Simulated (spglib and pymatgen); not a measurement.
FeAgO2 structure problem

```cif
data_Ag3Fe3O6
_chemical_formula_sum 'Fe3 Ag3 O6'
_space_group_name_H-M_alt 'R-3m :H'
_space_group_IT_number 166
_space_group_name_Hall '-R 3 2"'
_cell_length_a 2.90778
_cell_length_b 2.90778
_cell_length_c 18.38186
_cell_angle_alpha 90.000
_cell_angle_beta 90.000
_cell_angle_gamma 120.000
loop_
_atom_site_label
_atom_site_type_symbol
_atom_site_symmetry_multiplicity
_atom_site_Wyckoff_symbol
_atom_site_fract_x
_atom_site_fract_y
_atom_site_fract_z
_atom_site_occupancy
Fe1 Fe 3 b 0.00000 0.00000 0.50000 1
Ag1 Ag 3 a 0.00000 0.00000 0.00000 1
O1 O 6 c 0.00000 0.00000 0.11430 1
```

Problem. Treat the ions as point charges Fe +3, Ag +1, O -2: what are the Madelung potentials and the lattice sum per formula unit?

Solution. Ewald energy -108.63 eV per FeAgO2 (-10481 kJ/mol). Potentials: Fe (3b) -36.84 V, Ag (3a) -10.09 V, O (6c) 24.17 V (zero of potential: the cell average). This is the point-charge term alone, without repulsion, polarisation or covalency.

Structure: Materials Project mp-19225, relaxed with DFT. By spglib and pymatgen, symprec 0.01 Å.
